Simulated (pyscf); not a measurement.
9 silicon, germanium or tin steps of one kind (four-centre exchange, closed-shell): barrier in eV, from the separated reactants or the lowest minimum found. Single points on ωB97X-D3(BJ)/def2-SVP structures (PySCF, gas phase). Functionals in def2-TZVP; the last column is ωB97M-D3(BJ)/def2-TZVP. Rows were drawn at random from the steps of this kind and element class whose saddle was verified and whose references are stable.

```
step                                                                 PBE  PBE0-D3(BJ)  B3LYP-D3(BJ)  ωB97M-D3(BJ)
------------------------------------------------------------  ----------  -----------  ------------  ------------
H₂P–GeH₃ + PH₃ -> H₂P–GeH₂–PH₂ + H₂                                 2.22         2.36          2.51          2.72
AsH₃ + HO–GeH₃ → H₃Ge–AsH₂ + H₂O                              (withheld)         1.39          1.52          1.60
H₃C–Si(CH₃)(CH₃)–OH + H₂O → CH₄ + H₃C–Si(CH₃)(OH)–OH                1.63         1.75          1.87          1.83
H₃Si–PH–SiH₃ + H₂O -> HO–SiH₂–PH–SiH₃ + H₂                          1.27         1.37          1.48          1.47
H₂N–SiH(NH₂)–I + H₂S → H₂N–Si(NH₂)(SH)–I + H₂                       1.53         1.63          1.82          1.92
H₃Si–S–GeH₃ + HBr → H₃Si–Br + HS–GeH₃                               0.77         0.73          0.79          0.88
H₃C–SiH₂–Cl + HCl -> H₃C–SiH(Cl)–Cl + H₂                            1.07         1.15          1.28          1.33
F–Si(SiH₃)(SiH₃)–SiH₃ + NH₃ → H₂N–SiH₂–Si(F)(SiH₃)–SiH₃ + H₂        1.63         1.68          1.82          1.82
H₂N–SiH₃ + H₂N–SiH₃ -> H₃Si–NH–SiH₃ + NH₃                     (withheld)         1.20          1.35          1.36
```

Question: Some entries are withheld; supply them.

Answer: 
- AsH₃ + HO–GeH₃ → H₃Ge–AsH₂ + H₂O, PBE: 1.32
- H₂N–SiH₃ + H₂N–SiH₃ -> H₃Si–NH–SiH₃ + NH₃, PBE: 1.18

Differences from the last column (eV): PBE: mean -0.26, median -0.20, mean size 0.26, lower in 9 of 9; PBE0-D3(BJ): mean -0.19, median -0.16, mean size 0.19, lower in 9 of 9; B3LYP-D3(BJ): mean -0.06, median -0.06, mean size 0.07, lower in 6 of 9. PBE is closest for row 6 (0.12 eV apart) and farthest for row 1 (0.50 eV). PBE, r²SCAN and M06-2X carry no added dispersion term. The last column is a level with limits of its own. Each barrier is that of the saddle found. Elements up to Kr have no core potential and no relativistic terms here. Elements past Kr carry the def2 core potentials, without spin-orbit coupling.
